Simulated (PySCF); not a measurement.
Gas-phase reaction: GeH3 + GeCl4 = GeCl3 + GeH3Cl

Computed with PySCF and rigid-rotor harmonic-oscillator thermochemistry at 1 bar. † marks an energy on the PBE0/def2-TZVP geometry and frequencies. MP2 freezes the core. Open shells (unrestricted): GeH3 (multiplicity 2), GeCl3 (multiplicity 2); the rest are closed-shell singlets. Ge: all electrons, no relativistic terms. GeH3, GeCl3: computed as isolated molecules; such fragments, hydroxides, amides, oligomers or adducts are transient or little studied in the gas. MP2 isn't extrapolated to the basis-set limit; its ΔH°(298 K) is -1.6 kJ in def2-SVP and -11.3 kJ in def2-TZVPP. The harmonic model lacks anharmonicity and excited electronic states, which grow with temperature; levels with a mode under 35 cm⁻¹ are left out.

```tsv
level	ΔE electronic, kJ	ΔH°(298 K), kJ	ΔS°(298 K), J/K	ΔG°(1600 K), kJ
MP2/def2-SVP†	-6	-2	21	-30
PBE/def2-TZVP†	-46	-42	21	-70
r2SCAN/def2-TZVP†	-34	-30	21	-58
LDA/def2-TZVP†	-40	-36	21	-65
ωB97M-V/def2-TZVP†	-30	-25	21	-54
```
ΔH° is lowest at PBE/def2-TZVP† and highest at MP2/def2-SVP†. No reference value is set beside these.
